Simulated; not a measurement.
Reaction (SMILES): [CH2]C(F)F → C[C](F)F
Geometries: B3LYP-D3(BJ)/def2-TZVP minima from the program, one conformer each, not searched for the lowest.

Property: isomerisation energy (electronic energy difference), in kJ/mol. Valence correlation only, unless marked. Open shells are spin-unrestricted. Spin-orbit coupling is left out. No relativistic terms. Basis-set limits of correlation are two-point, X^-3; Hartree-Fock from the larger set (for Q and 5 zeta extrapolated as (X+1)exp(-9√X)).

| level | program | isomerisation energy (kJ/mol) |
|---|---|---|
| revPBE-D4/def2-TZVPD | unnamed code + dftd4 | (withheld) |
| B97M-V/def2-TZVPD | unnamed code | -22.1 |
| r2SCANh-D4/def2-TZVPD | unnamed code + dftd4 | (withheld) |
| B2GP-PLYP-D3(BJ)/def2-TZVPD | unnamed code + dftd3 | -22.3 |
| RPA@PBE/cc-pVTZ | unnamed code | -20.2 |
| RPA@PBE/cc-pVQZ | unnamed code | (withheld) |
| SCS-MP2/6-31G | unnamed code | -11.6 |
| SCS-MP2/aug-cc-pVTZ | unnamed code | -16.8 |
| SCS-MP2/cc-pwCVTZ | unnamed code | -17.8 |
| CCSD(T)/CBS(cc-pVQZ,cc-pV5Z) | unnamed code | -19.6 |

Q: What belongs in the gaps?

A: 
- revPBE-D4/def2-TZVPD, isomerisation energy (kJ/mol): -29.0
- r2SCANh-D4/def2-TZVPD, isomerisation energy (kJ/mol): -24.6
- RPA@PBE/cc-pVQZ, isomerisation energy (kJ/mol): -19.0
